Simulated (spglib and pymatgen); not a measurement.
## ErCr₂Si₂C in P4/mmm

Space group P4/mmm (No. 123); a = b = 3.9599 Å, c = 5.2068 Å, α = β = γ = 90.00°

| atom | site | symmetry | x | y | z |
|---|---|---|---|---|---|
| Er | 1b | 4/mmm | 0.0000 | 0.0000 | 0.5000 |
| Cr | 2f | mmm. | 0.0000 | 0.5000 | 0.0000 |
| Si | 2h | 4mm | 0.5000 | 0.5000 | 0.2704 |
| C | 1a | 4/mmm | 0.0000 | 0.0000 | 0.0000 |

Problem. Do the factor-group analysis of the Γ-point phonons.

Solution. Point group 4/mmm, 6 atoms in the primitive cell, 18 modes. Γ = A1g + Eg + 4A2u + B2u + 5Eu. Acoustic: A2u + Eu. IR active: 3A2u + 4Eu. Raman active: A1g + Eg. Silent: B2u. (Labels as in phonopy's character tables, standard setting.)

The structure is the DFT-relaxed one (GGA, GGA+U or r2SCAN) of Materials Project entry mp-1206309. (spglib and pymatgen; tolerance 0.01 Å.)
